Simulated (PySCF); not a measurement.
Gas-phase reaction: 2 Ga2O + 5 Cl2 = 4 GaCl2 + 2 ClO

Method: PySCF energies (xtb for GFN2) plus ideal-gas RRHO corrections (1 bar). † marks an energy on the PBE0/def2-TZVP geometry and frequencies; other levels use their own. Open shells (unrestricted): GaCl2 (multiplicity 2), ClO (multiplicity 2, electronic degeneracy 4); the rest are closed-shell singlets. GFN2 has no spin-polarisation term. Spin-orbit splitting is ignored; it lowers the true energy and changes the entropy of ClO. B3LYP is the form with VWN-RPA correlation. Ga: all electrons, no relativistic terms. GaCl2: computed as isolated molecules; such fragments, hydroxides, amides, oligomers or adducts are transient or little studied in the gas. The harmonic model lacks anharmonicity and excited electronic states, which grow with temperature; levels with a mode under 35 cm⁻¹ are left out. Soft modes under 120 cm⁻¹ make the harmonic entropy rough for Ga2O, GaCl2.

| level | ΔE electronic, kJ | ΔH°(298 K), kJ | ΔS°(298 K), J/K | ΔG°(1800 K), kJ |
|---|---|---|---|---|
| B3LYP/def2-TZVP† | -232 | -235 | -25 | -186 |
| GFN2-xTB | 65 | 64 | 12 | 48 |
| M06-2X/def2-TZVP† | -310 | -312 | -25 | -264 |
| PBE/def2-TZVP† | -252 | -254 | -25 | -206 |
| PBE0/def2-SVP† | -384 | -387 | -25 | -338 |
| r2SCAN/def2-TZVP† | -382 | -385 | -25 | -336 |
| ωB97M-V/def2-TZVP† | -237 | -240 | -25 | -191 |
ΔH° is lowest at PBE0/def2-SVP† and highest at GFN2-xTB. No reference value is set beside these.
